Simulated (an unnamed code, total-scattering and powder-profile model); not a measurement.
# Two scans of V2CdP2

Space group I4/mmm (no. 139), a = 3.9927 Å, c = 9.3900 Å.

| site | atom | x | y | z |
| --- | --- | --- | --- | --- |
| 2a | Cd | 0 | 0 | 0 |
| 4d | V | 0 | 1/2 | 1/4 |
| 4e | P | 1/2 | 1/2 | 0.1186 |

The structure is made up (other elements in a known structure type) and was relaxed with DFT (PBEsol) in that symmetry; it need not be stable.

Simulated profile: kinematic lines, pseudo-Voigt shape with a Gaussian part from the instrument and a Lorentzian part 0.9λ/(D cos θ) + 4ε tan θ from the sample; no absorption or asymmetry.

Set-up: Mo Kα1+Kα2 X-rays, λ = 0.709319 Å (Kα1); 2° to 40° in steps of 0.013°; instrument width H² = U tan²θ + V tan θ + W with U = 0.0134, V = -0.00677, W = 0.00568 deg²; strongest peak 3000 counts, Poisson noise, background 2 % of it at low angle.

Reference scan (large, strain-free, randomly oriented crystallites), peaks as picked:

```
2θ (°)  height  FWHM (°)
 8.691     1.1     0.102
11.084    29.2     0.109
14.434     8.8     0.091
16.554    49.5     0.075
16.657    25.1     0.040
16.858   100.0     0.075
16.961    49.0     0.040
17.378    11.8     0.072
20.466    44.7     0.072
20.590    22.8     0.057
22.667     1.6     0.082
23.325     7.3     0.078
23.469     3.7     0.070
24.093    19.1     0.073
24.240     9.7     0.068
26.440    23.0     0.075
26.602    11.6     0.067
26.972    11.3     0.073
27.140     5.5     0.070
29.099    13.6     0.075
29.284     6.7     0.075
30.034    12.7     0.071
30.224     6.5     0.075
31.225     1.6     0.077
```

Second sample, same set-up:

```csv
2θ (°),height,FWHM (°)
8.670,1.3,0.110
11.089,30.6,0.135
14.437,9.5,0.153
16.559,52.0,0.096
16.858,100.0,0.167
17.379,12.3,0.111
20.467,44.4,0.101
20.587,24.5,0.046
22.657,1.5,0.097
23.330,8.0,0.092
24.096,19.9,0.095
24.236,10.4,0.054
26.436,23.5,0.096
26.603,12.3,0.056
26.969,11.4,0.093
27.125,5.9,0.072
29.097,13.2,0.095
29.285,6.6,0.080
30.033,13.5,0.097
30.220,6.5,0.074
31.236,1.6,0.079
31.810,14.6,0.093
32.008,7.9,0.066
32.388,2.5,0.075
```

Picked widths are read at half the prominence, so those of peaks with close neighbours or at the end of the range are artefacts.

With this source every line has a Kα2 partner of half the height 0.693° tan θ higher; where the pair is resolved both are picked and the widths read narrow. Widths of the Kα1 components of isolated lines, as a doublet fit would give them without noise (reference, second sample): 101 0.072° and 0.093°, 110 0.071° and 0.092°, 004 0.070° and 0.092°, 200 0.070° and 0.091°, 211 0.070° and 0.091°, 105 0.070° and 0.091°, 213 0.070° and 0.091°, 204 0.070° and 0.091°, 220 0.070° and 0.091°, 116 0.070° and 0.091°, 215 0.070° and 0.092°, 008 0.070° and 0.092°.

Q: Name the cause of the difference and estimate its size.

The peaks are wider. Take the Kα1 widths H, against H₀ of the reference:

| hkl | 2θ (°) | H (°) | H₀ (°) | β cos θ (10⁻³) | 4 sin θ |
| --- | --- | --- | --- | --- | --- |
| 101 | 11.08 | 0.093 | 0.072 | 0.653 | 0.386 |
| 110 | 14.43 | 0.092 | 0.071 | 0.653 | 0.502 |
| 004 | 17.38 | 0.092 | 0.070 | 0.655 | 0.604 |
| 200 | 20.47 | 0.091 | 0.070 | 0.652 | 0.711 |
| 211 | 23.33 | 0.091 | 0.070 | 0.654 | 0.809 |
| 105 | 24.09 | 0.091 | 0.070 | 0.655 | 0.835 |
| 213 | 26.44 | 0.091 | 0.070 | 0.655 | 0.915 |
| 204 | 26.97 | 0.091 | 0.070 | 0.654 | 0.933 |
| 220 | 29.10 | 0.091 | 0.070 | 0.654 | 1.005 |
| 116 | 30.03 | 0.091 | 0.070 | 0.653 | 1.036 |
| 215 | 31.81 | 0.092 | 0.070 | 0.652 | 1.096 |
| 008 | 35.17 | 0.092 | 0.070 | 0.652 | 1.209 |

With β = H − H₀²/H in radians, a Williamson–Hall line β cos θ = 0.9λ/D + 4ε sin θ has intercept 0.653×10⁻³ and slope 0.001×10⁻³, so D ≈ 98 nm and no strain shows.

The simulation used crystallites of 100 nm.

Cost of the run (unnamed code, cell relaxation, PBEsol, spin-polarised, V2CdP2, 5 atoms, k-mesh 10×10×10, cutoff 420 eV): 1.9 min of wall time on 4 threads of Arm Neoverse V1, shared host.

[Logs are printed without paths, hosts, clocks, repeated set-up lines and the standing remarks that a program may print on its own settings, such as how far it seeks lower states.]

[A formula made up here can match a known compound.]
